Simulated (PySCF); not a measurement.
BrGeH3Zn, SMILES [GeH3][Zn][Br].

The structure is a stationary point at ωB97X-D3(BJ)/def2-SVP. The structure was generated by enumeration; whether it is a known compound was not checked.

Level of theory: PBE/def2-TZVPD (PySCF).

The molecule is in vacuum.

Computed frontier levels, gap, dipole moment and polarisability:
```json
{
 "highest_occupied_level": "-7.07 eV",
 "lowest_empty_level": "-1.80 eV",
 "orbital_gap": "5.27 eV",
 "dipole_moment": "1.84 D",
 "quadrupole, principal values (traceless, Buckingham form, about the centre of nuclear charge)": "-6.87, 3.44, 3.44 D·Å",
 "mean_static_polarisability": "90.3 bohr³ (13.38 Å³)",
 "polarisability_principal_values": "70.0, 70.0, 130.7 bohr³"
}
```
